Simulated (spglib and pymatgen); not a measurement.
Nb6OsAu: one structure

```yaml
crystal:
  lattice:
    - [5.20204, 0.00000, 0.00000]
    - [0.00000, 5.20204, 0.00000]
    - [0.00000, 0.00000, 5.20204]
  atoms:
    - { symbol: Nb, position: [0.00000, 0.50000, 0.75499] }
    - { symbol: Nb, position: [0.00000, 0.50000, 0.24501] }
    - { symbol: Nb, position: [0.75499, 0.00000, 0.50000] }
    - { symbol: Nb, position: [0.24501, 0.00000, 0.50000] }
    - { symbol: Nb, position: [0.50000, 0.75499, 0.00000] }
    - { symbol: Nb, position: [0.50000, 0.24501, 0.00000] }
    - { symbol: Os, position: [0.00000, 0.00000, 0.00000] }
    - { symbol: Au, position: [0.50000, 0.50000, 0.50000] }
```

Problem. Compute the reciprocal basis b1, b2, b3 (a_i·b_j = 2π δ_ij).

Solution. rows in 1/Å:
```
1.2078  0.0000  0.0000
0.0000  1.2078  0.0000
0.0000  0.0000  1.2078
```

Zone volume 1.762 Å⁻³.

Problem. How many irreducible k-points remain of a Γ-centred 9×9×9 mesh, with time reversal?

Solution. 45 of 729.

The structure is the DFT-relaxed one (GGA, GGA+U or r2SCAN) of Materials Project entry mp-1220409. Worked out with spglib and pymatgen to 0.01 Å.
